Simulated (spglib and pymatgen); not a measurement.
# SrCa₃(BrN)₂ in Pm

Space group Pm (No. 6); a = 6.546 Å, b = 3.778 Å, c = 7.405 Å, α = 90.00°, β = 107.15°, γ = 90.00°

```tsv
atom	site	symmetry	x	y	z
Sr	1b	m	0.2723	0.5000	0.3131
Ca	1a	m	0.7762	0.0000	0.3346
Ca	1b	m	0.7261	0.5000	0.6781
Ca	1a	m	0.2254	0.0000	0.6771
Br	1a	m	0.9908	0.0000	0.9894
Br	1b	m	0.5042	0.5000	0.9954
N	1a	m	0.5087	0.0000	0.5075
N	1b	m	0.9962	0.5000	0.5047
```

**Question.** Describe the stacking of atomic layers parallel to (100) and the surface mesh of an ideal cut.

**Answer.** Surface mesh 3.778 Å × 7.405 Å, angle 90.0°, area 27.98 Å². The stacking repeats (up to a lateral shift) every 6.255 Å. Layers (atoms within 0.1 Å grouped), per mesh:

```json
[
 {"layer": "1", "height (Å)": "0.01", "atoms": "Br N", "gap to next (Å)": "1.37"},
 {"layer": "2", "height (Å)": "1.39", "atoms": "Ca", "gap to next (Å)": "0.31"},
 {"layer": "3", "height (Å)": "1.70", "atoms": "Ca", "gap to next (Å)": "1.36"},
 {"layer": "4", "height (Å)": "3.06", "atoms": "Br N", "gap to next (Å)": "1.45"},
 {"layer": "5", "height (Å)": "4.51", "atoms": "Ca", "gap to next (Å)": "0.29"},
 {"layer": "6", "height (Å)": "4.80", "atoms": "Sr", "gap to next (Å)": "1.46"}
]
```

Coordinates from mp-1218377 of the Materials Project (computed, not measured). Analysis: spglib and pymatgen, 0.01 Å.
